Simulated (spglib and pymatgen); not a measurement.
```yaml
crystal:
  lattice:
    - [5.58632, 0.00000, 0.00000]
    - [0.00000, 8.90473, 0.00000]
    - [0.00000, 0.00000, 4.97325]
  atoms:
    - { symbol: Al, position: [0.09149, 0.08791, 0.99261] }
    - { symbol: Al, position: [0.90851, 0.91209, 0.49261] }
    - { symbol: Al, position: [0.40851, 0.08791, 0.49261] }
    - { symbol: Al, position: [0.59149, 0.91209, 0.99261] }
    - { symbol: Br, position: [0.99581, 0.32470, 0.08844] }
    - { symbol: Br, position: [0.00419, 0.67530, 0.58844] }
    - { symbol: Br, position: [0.50419, 0.32470, 0.58844] }
    - { symbol: Br, position: [0.49581, 0.67530, 0.08844] }
    - { symbol: O, position: [0.37118, 0.03335, 0.14795] }
    - { symbol: O, position: [0.62882, 0.96665, 0.64795] }
    - { symbol: O, position: [0.12882, 0.03335, 0.64795] }
    - { symbol: O, position: [0.87118, 0.96665, 0.14795] }
```

Task: Determine the space group and list the independent atoms.

Result: Orthorhombic, point group mm2, Pearson symbol oP12; the primitive cell holds 12 atoms. Sites, in one of the equivalent choices of origin:

Space group Pca2₁ (No. 29); a = 5.5863 Å, b = 8.9047 Å, c = 4.9732 Å, α = β = γ = 90.00°

| atom | site | symmetry | x | y | z |
|---|---|---|---|---|---|
| Al | 4a | 1 | 0.4085 | 0.0879 | 0.4926 |
| Br | 4a | 1 | 0.4958 | 0.6753 | 0.0884 |
| O | 4a | 1 | 0.3712 | 0.0333 | 0.1479 |

The structure is the DFT-relaxed one (GGA, GGA+U or r2SCAN) of Materials Project entry mp-1214833. Worked out with spglib and pymatgen to 0.01 Å.
